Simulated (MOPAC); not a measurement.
MOPAC input (AM1):

```
AM1 FORCE THERMO(298,298) PRECISE LET CHARGE=1 GEO-OK AUX(PRECISION=9) THREADS=1
HCl2Ge

Cl   -0.58406761 1   -1.72827698 1    0.01304839 1
Ge    0.56235459 1    0.00121753 1   -0.00076536 1
Cl   -0.59153580 1    1.72573588 1   -0.01144842 1
H     2.14568673 1    0.00462167 1   -0.00292011 1
```

Which zero-point energy does it print?

5.18 kcal/mol, from the harmonic wavenumbers of AM1.
